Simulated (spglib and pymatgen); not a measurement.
## InGaAg$_{2}$(TeSe)$_{2}$: a form to analyse

Space group C2 (No. 5); a = 8.946 Å, b = 12.133 Å, c = 6.305 Å, α = γ = 90.00°, β = 134.75°

| atom | site | symmetry | x | y | z |
|---|---|---|---|---|---|
| In | 2b | 2 | 0.5000 | 0.9908 | 0.5000 |
| Ga | 2a | 2 | 0.0000 | 0.2594 | 0.0000 |
| Ag | 2a | 2 | 0.0000 | 0.7543 | 0.0000 |
| Ag | 2b | 2 | 0.5000 | 0.4951 | 0.5000 |
| Te | 4c | 1 | 0.2619 | 0.6308 | 0.0052 |
| Se | 4c | 1 | 0.2314 | 0.3695 | 0.4680 |

Compute the powder pattern for Cu Kα1 radiation (λ = 1.54056 Å).

Simulated powder pattern, Cu Kα1, λ = 1.54056 Å (kinematic, ideal powder, no thermal factors, no anomalous dispersion; the 30 strongest lines at most, above 1 %, up to 2θ = 90°):

```csv
2θ (°),d (Å),I/Imax (%),hkl
19.83,4.473,4.0,(-2 0 1)
24.69,3.603,100,(021)
24.71,3.600,94,(-2 2 1)
40.24,2.239,26,(002)
40.29,2.236,26,(-4 0 2)
41.11,2.194,48,(240)
41.27,2.186,48,(-2 4 2)
47.66,1.907,15,(221)
47.69,1.905,16,(-4 2 1)
47.94,1.896,15,(-2 2 3)
47.97,1.895,16,(-4 2 3)
49.41,1.843,12,(061)
49.42,1.843,15,(-2 6 1)
58.02,1.588,8.2,(400)
58.50,1.576,8.3,(-4 0 4)
61.05,1.517,6.8,(080)
64.20,1.449,6.2,(023)
64.28,1.448,6.0,(-6 2 3)
65.44,1.425,6.0,(261)
65.47,1.424,5.0,(-4 6 1)
65.67,1.421,6.1,(-2 6 3)
65.70,1.420,5.1,(-4 6 3)
73.63,1.285,7.6,(242)
73.70,1.284,7.8,(-6 4 2)
73.95,1.281,7.7,(-2 4 4)
74.02,1.280,8.0,(-6 4 4)
75.68,1.256,6.9,(082)
75.71,1.255,7.0,(-4 8 2)
89.21,1.097,4.5,(480)
89.63,1.093,4.6,(-4 8 4)
```

Coordinates from mp-1223912 of the Materials Project (computed, not measured). Worked out with spglib and pymatgen to 0.01 Å.
